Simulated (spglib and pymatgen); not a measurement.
**LiNd(MoO$_{4}$)$_{2}$: one structure**

The cell below is in an arbitrary setting: basis, origin, orientation and order of atoms are not standard.

```
CELL_PARAMETERS angstrom
      2.65402     2.65402    -5.73056
     -2.65402     2.65402    -5.73056
     -2.65402    -2.65402    17.19170
ATOMIC_POSITIONS crystal
  Li 0.89771 0.78921 0.40849
  Mo 0.64771 0.28921 0.65849
  Mo 0.39771 0.78921 0.90849
  Nd 0.14771 0.28921 0.15849
  O  0.50760 0.89186 0.42341
  O  0.94412 0.88320 0.06411
  O  0.08809 0.19424 0.49622
  O  0.43007 0.39842 0.84686
  O  0.53889 0.18000 0.14366
  O  0.62004 0.68656 0.72579
  O  0.37511 0.38418 0.98854
  O  0.67776 0.69522 0.57933
```

Q: Determine the space group and list the independent atoms.

A: Tetragonal, point group -4, Pearson symbol tI24; the primitive cell holds 12 atoms. Sites, in one of the equivalent choices of origin:

Space group I-4 (No. 82); a = b = 5.308 Å, c = 11.461 Å, α = β = γ = 90.00°

| atom | site | symmetry | x | y | z |
|---|---|---|---|---|---|
| Li | 2c | -4.. | 0.0000 | 0.5000 | 0.2500 |
| Nd | 2b | -4.. | 0.0000 | 0.0000 | 0.5000 |
| Mo | 2d | -4.. | 0.5000 | 0.0000 | 0.2500 |
| Mo | 2a | -4.. | 0.0000 | 0.0000 | 0.0000 |
| O | 8g | 1 | 0.2576 | 0.1484 | 0.3368 |
| O | 8g | 1 | 0.1512 | 0.2462 | 0.0839 |

Structure: Materials Project mp-1222327, relaxed with DFT. (spglib and pymatgen; tolerance 0.01 Å.)
